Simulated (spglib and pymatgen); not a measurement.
Space group Pm-3m (No. 221); a = 3.8755 Å, b = 3.8755 Å, c = 3.8755 Å, α = 90.00°, β = 90.00°, γ = 90.00°

| atom | site | symmetry | x | y | z |
|---|---|---|---|---|---|
| Mn | 3c | 4/mm.m | 0.0000 | 0.5000 | 0.5000 |
| Zn | 1a | m-3m | 0.0000 | 0.0000 | 0.0000 |
| C | 1b | m-3m | 0.5000 | 0.5000 | 0.5000 |

All C atoms are moved by 0.15 Å along [111], the rest is kept.

What space group results, and how do the sites split?

Trigonal, point group 3m (order 6, from 48), Pearson symbol hR5. (No energy is implied.) Sites in one of the equivalent settings:

Space group R3m, hexagonal axes (No. 160); a = 5.4808 Å, b = 5.4808 Å, c = 6.7126 Å, α = 90.00°, β = 90.00°, γ = 120.00°

```tsv
atom	site	symmetry	x	y	z
Mn	9b	.m	0.0000	0.5000	0.0000
Zn	3a	3m	0.0000	0.0000	0.0000
C	3a	3m	0.0000	0.0000	0.5223
```

Structure: Materials Project mp-2930, relaxed with DFT. Analysis: spglib and pymatgen, 0.01 Å.
